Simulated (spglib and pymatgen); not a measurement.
Cs3ZnH5: a form to analyse

```yaml
crystal:
  lattice:
    - [-4.12378, 4.12378, 6.10642]
    - [4.12378, -4.12378, 6.10642]
    - [4.12378, 4.12378, -6.10642]
  atoms:
    - { symbol: Cs, position: [0.17889, 0.67889, 0.85778] }
    - { symbol: Cs, position: [0.82111, 0.32111, 0.14222] }
    - { symbol: Cs, position: [0.67889, 0.82111, 0.50000] }
    - { symbol: Cs, position: [0.32111, 0.17889, 0.50000] }
    - { symbol: Cs, position: [0.25000, 0.25000, 0.00000] }
    - { symbol: Cs, position: [0.75000, 0.75000, 0.00000] }
    - { symbol: Zn, position: [0.25000, 0.75000, 0.50000] }
    - { symbol: Zn, position: [0.75000, 0.25000, 0.50000] }
    - { symbol: H, position: [0.44476, 0.94476, 0.72964] }
    - { symbol: H, position: [0.55524, 0.05524, 0.27036] }
    - { symbol: H, position: [0.94476, 0.21512, 0.50000] }
    - { symbol: H, position: [0.05524, 0.78488, 0.50000] }
    - { symbol: H, position: [0.21512, 0.71512, 0.27036] }
    - { symbol: H, position: [0.78488, 0.28488, 0.72964] }
    - { symbol: H, position: [0.71512, 0.44476, 0.50000] }
    - { symbol: H, position: [0.28488, 0.55524, 0.50000] }
    - { symbol: H, position: [0.50000, 0.50000, 0.00000] }
    - { symbol: H, position: [0.00000, 0.00000, 0.00000] }
```

Q: Compute the reciprocal basis b1, b2, b3 (a_i·b_j = 2π δ_ij).

A: rows in 1/Å:
```
0.0000  0.7618  0.5145
0.7618  0.0000  0.5145
0.7618  0.7618  0.0000
```

Zone volume 0.5972 Å⁻³.

Q: Reduce the Γ-centred 4×4×4 Monkhorst–Pack mesh by symmetry and time reversal: how many points are left?

A: 13 of 64.

Q: Which high-symmetry points and path would a band plot use?

A: Several could match; the one computed here: the path of Hinuma et al. (seekpath, lattice type tI2): Γ–X, X–P, P–N, N–Γ, Γ–M, M–S, S_0–Γ, X–R, G–M.

```csv
point,k1,k2,k3
Γ,0.0000,0.0000,0.0000
X,0.0000,0.0000,0.5000
P,0.2500,0.2500,0.2500
N,0.0000,0.5000,0.0000
M,0.5000,0.5000,-0.5000
S,0.3640,0.6360,-0.3640
S_0,-0.3640,0.3640,0.3640
R,-0.2280,0.2280,0.5000
G,0.5000,0.5000,-0.2280
```

The structure is the DFT-relaxed one (GGA, GGA+U or r2SCAN) of Materials Project entry mp-643702. Worked out with spglib and pymatgen to 0.01 Å.
